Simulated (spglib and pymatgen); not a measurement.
Space group P6/mmm (No. 191); a = b = 4.9026 Å, c = 10.9518 Å, α = β = 90.00°, γ = 120.00°

| atom | site | symmetry | x | y | z |
|---|---|---|---|---|---|
| Ce | 1a | 6/mmm | 0.0000 | 0.0000 | 0.0000 |
| Ce | 2e | 6mm | 0.0000 | 0.0000 | 0.3328 |
| Ni | 3g | mmm | 0.5000 | 0.5000 | 0.5000 |
| Ni | 4h | 3m. | 0.3333 | 0.6667 | 0.3185 |
| Ni | 6i | 2mm | 0.5000 | 0.5000 | 0.1343 |
| B | 2c | -6m2 | 0.3333 | 0.6667 | 0.0000 |

In the conventional cell, repeated periodically, the Ce atom at (0.0000, 0.0000, 0.0000) of the first cell is removed; no atom relaxes.

### Question
Give the symmetry of the changed crystal and its independent sites.

### Answer
Hexagonal, point group 6/mmm (order 24, from 24), Pearson symbol hP17. Geometry alone; nothing is said of energy. Sites in one of the equivalent settings:

Space group P6/mmm (No. 191); a = b = 4.9026 Å, c = 10.9518 Å, α = β = 90.00°, γ = 120.00°

| atom | site | symmetry | x | y | z |
|---|---|---|---|---|---|
| Ce | 2e | 6mm | 0.0000 | 0.0000 | 0.3328 |
| Ni | 3g | mmm | 0.5000 | 0.5000 | 0.5000 |
| Ni | 4h | 3m. | 0.3333 | 0.6667 | 0.3185 |
| Ni | 6i | 2mm | 0.5000 | 0.5000 | 0.1343 |
| B | 2c | -6m2 | 0.3333 | 0.6667 | 0.0000 |

The structure is the DFT-relaxed one (GGA, GGA+U or r2SCAN) of Materials Project entry mp-1106339. Worked out with spglib and pymatgen to 0.01 Å.
